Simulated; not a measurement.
## Relaxing random alloy of the bcc W-Ti line, x = 0.25 (64 atoms)

How does random alloy of the bcc W-Ti line, x = 0.25 (64 atoms) relax, and what do bonds and levels look like afterwards?

Method: Kohn-Sham DFT, PBE, PAW (set soft_2), plane waves.

## Step 1: Starting point

The cell holds 64 atoms: 48 W and 16 Ti. Its edges and angles: a = 12.805 Å, b = 12.805 Å, c = 6.402 Å, α = 90.0°, β = 90.0°, γ = 90.0°. It derives from W (bcc W-Ti) and Ti, repeated 4×4×2. Bcc W-Ti: 64 atoms, 16 of 64 W sites given to Ti at random, cell and internal coordinates interpolated linearly between the end members (Vegard's rule); not relaxed, displaced by a Gaussian of 0.02 Å. Lattice constants are starting values near those of PBE.

Before any run, some limits are plain. The host structure and its lattice constant were typed by rule, without a check against the phase diagram. Spin–orbit coupling is left out, which matters for the levels of the heavy elements.

## Step 2: Single point at the start

The forces at the start show how far the geometry lies from a minimum of this functional.

Input file input.yaml:

```yaml
crystal:
  lattice:
    - [12.805, 0.0, 0.0]
    - [0.0, 12.805, 0.0]
    - [0.0, 0.0, 6.4025]
  atoms:
    - { symbol: W, position: [0.00254, 0.99904, 0.99835] }
    - { symbol: W, position: [0.12332, 0.12635, 0.24281] }
    - { symbol: W, position: [0.00273, 0.99881, 0.501] }
    - { symbol: W, position: [0.12461, 0.12728, 0.74356] }
    - { symbol: Ti, position: [0.9995, 0.2494, 0.00354] }
    - { symbol: W, position: [0.12328, 0.37473, 0.24726] }
    - { symbol: W, position: [7.0e-05, 0.25091, 0.49656] }
    - { symbol: W, position: [0.12679, 0.37641, 0.75157] }
    - { symbol: Ti, position: [0.00141, 0.49893, 0.99962] }
    - { symbol: Ti, position: [0.12354, 0.62458, 0.25166] }
    - { symbol: W, position: [0.99892, 0.49938, 0.49785] }
    - { symbol: W, position: [0.12368, 0.62395, 0.74996] }
    - { symbol: Ti, position: [0.99825, 0.75037, 0.00518] }
    - { symbol: W, position: [0.12616, 0.8747, 0.24723] }
    - { symbol: W, position: [0.99883, 0.75264, 0.50016] }
    - { symbol: Ti, position: [0.12401, 0.8753, 0.75656] }
    - { symbol: W, position: [0.25019, 0.00096, 0.00094] }
    - { symbol: W, position: [0.37445, 0.12322, 0.24891] }
    - { symbol: W, position: [0.24967, 0.00092, 0.50262] }
    - { symbol: W, position: [0.37645, 0.12545, 0.75276] }
    - { symbol: Ti, position: [0.24882, 0.25196, 0.0016] }
    - { symbol: W, position: [0.37453, 0.37576, 0.24976] }
    - { symbol: W, position: [0.25177, 0.25237, 0.50683] }
    - { symbol: W, position: [0.37282, 0.37274, 0.74842] }
    - { symbol: W, position: [0.25025, 0.50137, 0.00099] }
    - { symbol: W, position: [0.37184, 0.62452, 0.25259] }
    - { symbol: W, position: [0.25036, 0.50119, 0.49931] }
    - { symbol: Ti, position: [0.37469, 0.62529, 0.75128] }
    - { symbol: W, position: [0.25031, 0.75019, 0.9979] }
    - { symbol: W, position: [0.37559, 0.87519, 0.25353] }
    - { symbol: Ti, position: [0.25187, 0.75029, 0.49883] }
    - { symbol: W, position: [0.374, 0.87566, 0.75024] }
    - { symbol: W, position: [0.49946, 7.0e-05, 0.99806] }
    - { symbol: Ti, position: [0.62609, 0.1243, 0.25383] }
    - { symbol: W, position: [0.50063, 0.00093, 0.49658] }
    - { symbol: W, position: [0.62526, 0.12616, 0.74702] }
    - { symbol: W, position: [0.49958, 0.25005, 0.99571] }
    - { symbol: Ti, position: [0.62549, 0.37632, 0.24732] }
    - { symbol: Ti, position: [0.50055, 0.24795, 0.49988] }
    - { symbol: W, position: [0.62248, 0.37675, 0.75128] }
    - { symbol: W, position: [0.49996, 0.49879, 0.00398] }
    - { symbol: W, position: [0.62807, 0.6221, 0.25386] }
    - { symbol: W, position: [0.50254, 0.50053, 0.49625] }
    - { symbol: Ti, position: [0.62635, 0.62472, 0.74811] }
    - { symbol: W, position: [0.49808, 0.75086, 0.00248] }
    - { symbol: W, position: [0.62403, 0.87581, 0.24643] }
    - { symbol: W, position: [0.50125, 0.75007, 0.49942] }
    - { symbol: Ti, position: [0.62484, 0.87636, 0.75234] }
    - { symbol: Ti, position: [0.75083, 0.00022, 0.00024] }
    - { symbol: W, position: [0.87597, 0.12536, 0.25213] }
    - { symbol: W, position: [0.74952, 0.9962, 0.50325] }
    - { symbol: W, position: [0.87842, 0.12569, 0.74969] }
    - { symbol: W, position: [0.74979, 0.24981, 5.0e-05] }
    - { symbol: W, position: [0.87325, 0.37419, 0.24689] }
    - { symbol: W, position: [0.75039, 0.24954, 0.50155] }
    - { symbol: Ti, position: [0.87473, 0.37654, 0.75067] }
    - { symbol: W, position: [0.75342, 0.49704, 0.99798] }
    - { symbol: W, position: [0.87641, 0.62895, 0.24922] }
    - { symbol: W, position: [0.75007, 0.49965, 0.50416] }
    - { symbol: W, position: [0.87455, 0.62606, 0.749] }
    - { symbol: W, position: [0.74801, 0.75049, 0.00157] }
    - { symbol: Ti, position: [0.87702, 0.87483, 0.24807] }
    - { symbol: W, position: [0.75088, 0.75038, 0.50088] }
    - { symbol: W, position: [0.87489, 0.87681, 0.75115] }
kpoints:
  mp_grid: { grid: [2, 2, 3] }
hamiltonian:
  xc: pbe
scf:
  occupations: { method: fermi_dirac, width: 0.1 }
output:
  forces: true
```

The run is started by

```sh
> dft run input.yaml --threads 8 --pin off --max-ram 15872MiB --backend cpu --events-out ev --progress --plain --runs-dir out
```

Numbers of over 12 decimals in the logs are rounded to 6 here.

What it wrote:

```text
Engine: dft, x86_64-unknown-linux-gnu
Pseudopotentials: kind: paw
Pseudopotential: W, paw, valence charge 14, recommended cutoff 420 eV (normal), W.paw
Pseudopotential: Ti, paw, valence charge 12, recommended cutoff 420 eV (normal), Ti.paw
[... 5 lines on functional and potentials left out ...]
Crystal: 64 atoms, lattice volume = 1049.805 Å³
Basis set: ecut = 420 eV, 20469 PW (Γ), exchange–correlation on 180×180×90 points (8 copies of the dense FFT grid, shifted against one another)
Bands: 519, of which v1, the nominal top of the filled ones, is band 432 counted from 1 (431 counted from 0)
Symmetry: 1 space group operations
Space group: P1 (ITA 1), of the structure as read, at distance tolerance 1.0e-4 Å
k-points: 8 of 12 (time reversal used)
[... 5 lines on functional and potentials left out ...]
Initial density: superposition of atomic densities (neutral atoms: chi_scale 0, normalization atom), corrected by the library's trained network
Initial wavefunctions: pseudopotential atomic-orbital guess
Functional: x = pbe(κ = 0.804, μ = 0.219515), c = pbe(β = 0.066725)
SCF iter   1: F=—  HF=-538469.930994 eV  |F-HF|=—  |Δ(HF+E_count)|=         —  Δρ=5.66e-3  dr2=1.19e0  ethr=1.77e-3  ⟨swp⟩=5.0  Hψ=15419  notcnv=0
preconditioner: auto → Kerker (q_TF=auto, 2.641 Å⁻¹)  [metal: Δε(μ)=0.002 eV  Ē_g=4.366 eV  σ=0.100 eV  W_gap=0.00  n_scr=300 (ndim 8)  ℏωp=21.5 eV  f_vac=0.000  D(μ)=55.67/eV (n_scr^D=494)]
SCF iter   2: F=—  HF=-538469.837607 eV  |F-HF|=—  |Δ(HF+E_count)|=   9.34e-2  Δρ=2.91e-3  dr2=3.45e-1  ethr=1.38e-4  ⟨swp⟩=2.1  Hψ=7528  notcnv=0
SCF iter   3: F=—  HF=-538469.804608 eV  |F-HF|=—  |Δ(HF+E_count)|=   3.30e-2  Δρ=4.23e-4  dr2=4.04e-3  ethr=3.99e-5  ⟨swp⟩=2.0  Hψ=4446  notcnv=0
SCF iter   4: F=—  HF=-538469.803873 eV  |F-HF|=—  |Δ(HF+E_count)|=   7.35e-4  Δρ=8.26e-5  dr2=1.49e-4  ethr=4.67e-7  ⟨swp⟩=2.0  Hψ=5600  notcnv=0
SCF iter   5: F=—  HF=-538469.803850 eV  |F-HF|=—  |Δ(HF+E_count)|=   2.25e-5  Δρ=2.41e-5  dr2=7.04e-6  ethr=1.73e-8  ⟨swp⟩=2.1  Hψ=5352  notcnv=0
SCF iter   6: F=—  HF=-538469.803696 eV  |F-HF|=—  |Δ(HF+E_count)|=   1.54e-4  Δρ=5.81e-6  dr2=3.26e-7  ethr=8.15e-10  ⟨swp⟩=2.0  Hψ=5978  notcnv=0
SCF iter   7: F=-538469.803696 eV  HF=-538469.803696 eV  |F-HF|=1.68e-8  |Δ(HF+E_count)|=   2.98e-8  Δρ=1.39e-6  dr2=2.56e-8  ethr=1.16e-11  ⟨swp⟩=4.1  Hψ=12154  notcnv=0
SCF 1 converged in 7 iterations: F = -538469.803696 eV  dr2 = 2.56e-8
  greatest PAW one-centre occupation: 1.000 electrons in one spin orbital (limit 2), on the W atom at site 39 (counted from 0), in its partial waves of l = 0
SCF converged after 7 iterations
Free energy (F): -538469.803696 eV
Harris-Foulkes:  -538469.803696 eV  (|F-HF|=1.68e-8)
Internal energy: -538467.977185 eV  (E = F + TS)
E sigma→0 (E₀):  -538468.890441 eV
Entropy (-TS):   -1.826511 eV (-28.539 meV/atom)
Fermi energy:    19.334352 eV
--- Per-component energies (eV) ---
  E_band       = -6975.165923
  E_kinetic    = 25896.701903
  E_local      = -42746.759202  (includes V_loc(G=0)·N_el)
  E_nonlocal   = 152.452935
  E_hartree    = 15916.672480
  E_xc         = -14351.918663
  E_vxc        = -13387.172970  (∫ρ·V_xc dr)
  E_paw        = -427754.376465  (= ΣΔE_a)
  E_vpaw       = -8723.731365  (= ΣTr[D̂ρ^β])
  E_aug_tail   = -0.000910  (compensation charges beyond the density's cutoff)
  E_ewald      = -95580.749262
  E_smearing   = -1.826511  (= −TS)
  E_closure    = 0.000000  (closes the sum)
  Σ components = -538469.803696   (vs F -538469.803696, Δ=0.00e0)
--- Forces (eV/Å), atoms counted from 1 ---
  atom   1  W     -0.48066256     0.64352885     0.14336809
  atom   2  W      0.41019410    -0.36893426     0.97474169
  atom   3  W     -0.20921566     0.68649909    -0.22203482
  atom   4  W      0.12867178    -0.89335590     0.26724734
  atom   5  Ti     0.32609667     0.18725767    -0.44578386
  atom   6  W      0.52670532     0.61477546     0.63903230
  atom   7  W      0.14453385    -0.24611983     0.13223193
  atom   8  W     -0.34625556     0.06317176    -0.56352127
  atom   9  Ti    -0.23402394     0.30332704    -0.07314366
  atom  10  Ti     0.26193305    -0.00106992     0.13688996
  atom  11  W      0.30950587    -0.00475897     0.06559614
  atom  12  W      0.48729361     0.45783777    -0.25171896
  atom  13  Ti     0.13601139    -0.30205007    -0.45664688
  atom  14  W     -0.12273251     0.14755121     0.43067895
[...]
atom  63  W      0.02072615    -0.05931436    -0.14432827
  atom  64  W      0.01725003    -0.30568854    -0.38702572
  max |Σ_I F_I| component: 3.28e-5 eV/Å
```

Elapsed: 61 s, on 8 threads of Intel Xeon 6975P-C (Granite Rapids), shared host; peak memory 9.6 GiB.

In the SCF lines HF is the Harris–Foulkes energy and dr2 the Hartree energy of the density residual, in eV; the loop may stop once dr2 is under the threshold and the program's other checks hold. Hψ counts applications of the Hamiltonian.

The program notes that it cut back its work space to fit the memory limit.

Numbers from this run:

| Property | Result |
| --- | --- |
| free energy | -538469.8037 eV |
| free energy per atom | -8413.5907 eV/atom |
| SCF cycles | 7 |
| r.m.s. force component | 0.3684 eV/Å |
| longest force | 1.329 eV/Å |
| Fermi energy | 19.33 eV |

The r.m.s. force component of 0.37 eV/Å sets the starting point.

Length of the force by element:

```
element  coordination  atoms  mean length of the force (eV/Å)  spread  least   most
     Ti           all     16                            0.462   0.119  0.264  0.601
      W           all     48                            0.629   0.268  0.153   1.33
```

## Step 3: Cell and atoms relaxed

The cell is relaxed with the atoms, since the starting lattice needn't suit this functional.

input.yaml, as its differences from that of step 2:

```diff
@@ -15 +15,5 @@
   forces: true
+relax:
+  f_tol: 0.04
+  max_steps: 150
+  cell: {}
```

What it wrote:

```text
[...]
Crystal: 64 atoms, lattice volume = 1049.805 Å³
Basis set: ecut = 420 eV, 20469 PW (Γ), exchange–correlation on 180×180×90 points (8 copies of the dense FFT grid, shifted against one another)
Bands: 519, of which v1, the nominal top of the filled ones, is band 432 counted from 1 (431 counted from 0)
Symmetry: 1 space group operations
[...]
k-points: 8 of 12 (time reversal used)
[...]
SCF iter   1: F=—  HF=-538469.930994 eV  |F-HF|=—  |Δ(HF+E_count)|=         —  Δρ=5.66e-3  dr2=1.19e0  ethr=1.77e-3  ⟨swp⟩=5.0  Hψ=15419  notcnv=0
[...]
SCF iter   7: F=-538469.803696 eV  HF=-538469.803696 eV  |F-HF|=1.71e-8  |Δ(HF+E_count)|=   2.79e-8  Δρ=1.39e-6  dr2=2.59e-8  ethr=1.16e-11  ⟨swp⟩=4.1  Hψ=11918  notcnv=0
SCF 1 converged in 7 iterations: F = -538469.803696 eV  dr2 = 2.59e-8
[...]
relax step   1: F+E_penalty+E_count = -538469.80369627 eV  Δ(F+E_penalty+E_count) = +0.000e0 eV  max|allowed force component| = 1.149e0 eV/Å  Δτ_max = 0.0000 Å  P = -4.811 GPa  Ω = 1049.805 Å³  (7 SCF iters, dr2 threshold 1.00e-7 eV, accepted)
[...]
relax step   2: F+E_penalty+E_count = -538462.89322657 eV  Δ(F+E_penalty+E_count) = +6.910e0 eV  max|allowed force component| = 3.301e0 eV/Å  Δτ_max = 0.1964 Å  P = +21.727 GPa  Ω = 964.126 Å³  energy of the carried Pulay correction = +3.102e-2 eV  (6 SCF iters, dr2 threshold 6.40e-6 eV, rejected (line search))
[...]
relax step   3: F+E_penalty+E_count = -538470.90560140 eV  Δ(F+E_penalty+E_count) = -1.102e0 eV  max|allowed force component| = 1.023e-1 eV/Å  Δτ_max = 0.0759 Å  P = +0.801 GPa  Ω = 1026.693 Å³  energy of the carried Pulay correction = +8.116e-3 eV  (9 SCF iters, accepted)
[...]
relax step   4: F+E_penalty+E_count = -538470.91954575 eV  Δ(F+E_penalty+E_count) = -1.394e-2 eV  max|allowed force component| = 1.950e-2 eV/Å  Δτ_max = 0.0091 Å  P = +0.001 GPa  Ω = 1029.866 Å³  energy of the carried Pulay correction = +6.991e-3 eV  (6 SCF iters, dr2 threshold 2.05e-6 eV, accepted)
[...]
relax step   5: F+E_penalty+E_count = -538470.91216319 eV  Δ(F+E_penalty+E_count) = +7.383e-3 eV  max|allowed force component| = 1.947e-2 eV/Å  Δτ_max = 0.0000 Å  P = +0.004 GPa  Ω = 1029.866 Å³  stress off target by 2.53e-2 GPa  SCF on the basis re-selected at this cell (its energy is not comparable with the rows above)  (9 SCF iters)
basis re-selected at this cell: Δ(F+E_penalty+E_count) = +7.383e-3 eV, ΔP = +0.002 GPa vs the last step (what re-selecting the basis moved, of the pressure what is left beyond the Pulay correction that the steps carried, after the strain that the cell walked since its last selection, [...]
SCF converged after 9 iterations
Free energy (F): -538470.912163 eV
[...]
Internal energy: -538469.155880 eV  (E = F + TS)
E sigma→0 (E₀):  -538470.034022 eV
Entropy (-TS):   -1.756283 eV (-27.442 meV/atom)
Fermi energy:    19.778857 eV
[...]
--- Forces (eV/Å), atoms counted from 1 ---
  atom   1  W      0.00677780    -0.00330734    -0.00019147
  atom   2  W     -0.00713620    -0.01286060     0.01531624
  atom   3  W     -0.00638582    -0.00762012    -0.00735759
  atom   4  W     -0.00764542    -0.01283826     0.01020043
  atom   5  Ti    -0.00168456     0.00866613     0.00201509
  atom   6  W      0.00624038    -0.00838307    -0.00072675
  atom   7  W      0.00638865     0.00656957    -0.00310040
  atom   8  W      0.00490277     0.00371314    -0.00176898
  atom   9  Ti     0.00427269     0.01823403     0.00452197
  atom  10  Ti    -0.00085356    -0.01667007    -0.00842806
  atom  11  W      0.01054761     0.00536491    -0.00883844
  atom  12  W     -0.00180803     0.00798700     0.01810350
  atom  13  Ti    -0.00305200    -0.00627636     0.00283467
  atom  14  W     -0.00329103    -0.00964448     0.00381655
[...]
atom  63  W      0.00311368     0.00534406    -0.00247841
  atom  64  W      0.00598419     0.00095975     0.00524735
  max |Σ_I F_I| component: 3.74e-7 eV/Å
--- Stress (GPa, compression-positive) ---
        0.001337      -0.018678       0.006713
       -0.018678      -0.009250       0.006713
        0.006713       0.006713       0.019361
  P = ⅓ Tr σ = 0.0038 GPa (0.038 kbar)
--- Relaxed structure (4 steps of the walk, 3 accepted, 1 SCFs on fresh bases) ---
  F+E_penalty+E_count = -538470.91216319 eV   max|allowed force component| = 1.947e-2 eV/Å   (the final SCF, on the basis selected at the relaxed cell)
  cell:  # Å, volume = 1029.8664 Å³
    - [12.728638, -0.00903206, 0.00261357]
    - [-0.00903206, 12.723293, 0.00767013]
    - [0.00130678, 0.00383506, 6.359161]
  atoms:
    - { symbol: W, position: [-0.000628247, 1.001217, 1.000081] }
    - { symbol: W, position: [0.124668, 0.124952, 0.252440] }
    - { symbol: W, position: [0.000621309, 1.001312, 0.500245] }
    - { symbol: W, position: [0.124473, 0.122485, 0.749364] }
[...]
- { symbol: W, position: [0.875720, 0.875089, 0.746383] }
```

Elapsed: 6.5 min, on 8 threads; peak memory 9.8 GiB; 49 min of CPU time.

Step by step:

```
step  energy less that of the first step (eV)  largest force component (eV/Å)  pressure (GPa)  volume (Å³)
   1                                   0.0000                          1.1489           -4.81      1049.81
   2                                   6.9105                          3.3006           21.73       964.13
   3                                  -1.1019                          0.1023            0.80      1026.69
   4                                  -1.1158                          0.0195            0.00      1029.87
  5*                                  -1.1085                          0.0195            0.00      1029.87
```

Relaxation steps marked * repeat the geometry before them on a plane-wave basis chosen anew for their cell, so energy and pressure can jump there. Relaxation step 2 was tried and not accepted.

```
     cell as run  before   after  change
           a (Å)  12.805  12.729  -0.6 %
           b (Å)  12.805  12.723  -0.6 %
           c (Å)   6.402   6.359  -0.7 %
           α (°)   90.00   89.93  -0.1 %
           β (°)   90.00   89.98  -0.0 %
           γ (°)   90.00   90.08  +0.1 %
volume (Å³/atom)   16.40   16.09  -1.9 %
```

The atoms that moved most (Å, as changes of fractional coordinates times the final cell):

```
atom      dx      dy      dz  length
  W4  -0.002  -0.061   0.037   0.071
  W2   0.017  -0.018   0.061   0.066
 W24   0.027   0.057   0.016   0.065
Ti13   0.020  -0.041  -0.041   0.061
 W26   0.051   0.010  -0.030   0.061
 W51   0.012   0.058  -0.009   0.060
 W61   0.057   0.006  -0.009   0.058
 W12   0.050   0.026  -0.010   0.057
```

The relaxation changed the energy by -17.3 meV/atom, and atoms moved by 0.041 Å r.m.s., 0.071 Å at most.

## Step 4: Local order after relaxation

Density 15.5 g/cm³, 16.09 Å³ an atom.

Pair distribution functions g(r), in bins of 0.1 Å:

```
r (Å)  total    W-W   W-Ti  Ti-Ti
 2.65   0.00   0.00   0.00   0.00
 2.75  13.50  13.40  14.00  11.60
 2.85   0.00   0.00   0.00   0.00
 2.95   0.00   0.00   0.00   0.00
 3.05   0.00   0.00   0.00   0.00
 3.15   6.41   5.65   7.98   3.89
 3.25   1.19   1.50   0.92   0.00
 3.35   0.00   0.00   0.00   0.00
 3.45   0.00   0.00   0.00   0.00
 3.55   0.00   0.00   0.00   0.00
 3.65   0.00   0.00   0.00   0.00
 3.75   0.00   0.00   0.00   0.00
 3.85   0.00   0.00   0.00   0.00
 3.95   0.00   0.00   0.00   0.00
 4.05   0.00   0.00   0.00   0.00
 4.15   0.00   0.00   0.00   0.00
 4.25   0.00   0.00   0.00   0.00
 4.35   0.00   0.00   0.00   0.00
 4.45   4.20   4.58   3.94   2.24
 4.55   3.40   3.09   3.44   5.94
 4.65   0.00   0.00   0.00   0.00
 4.75   0.00   0.00   0.00   0.00
 4.85   0.00   0.00   0.00   0.00
 4.95   0.00   0.00   0.00   0.00
 5.05   0.00   0.00   0.00   0.00
 5.15   0.00   0.00   0.00   0.00
 5.25  10.20  10.10  10.40  10.40
 5.35   0.82   0.85   0.90   0.00
 5.45   1.12   0.85   1.57   0.85
 5.55   2.25   2.42   2.10   1.67
 5.65   0.00   0.00   0.00   0.00
 5.75   0.00   0.00   0.00   0.00
 5.85   0.00   0.00   0.00   0.00
 5.95   0.00   0.00   0.00   0.00
 6.05   0.00   0.00   0.00   0.00
 6.15   0.00   0.00   0.00   0.00
 6.25   0.01   0.00   0.03   0.00
 6.35   1.78   1.95   1.32   3.00
 6.45   0.11   0.09   0.13   0.15
 6.55   0.00   0.00   0.00   0.00
 6.65   0.00   0.00   0.00   0.00
 6.75   0.00   0.00   0.00   0.00
 6.85   0.32   0.29   0.38   0.27
 6.95   6.07   6.13   5.97   6.24
```

[end of part 1 of 2]

[Logs are printed without paths, hosts, clocks, repeated set-up lines and the standing remarks that a program may print on its own settings, such as how far it seeks lower states.]

[Hosts, paths, dates, database ids (printed as entryN), source tags and the programs' standing remarks are cut or masked in the printed files.]
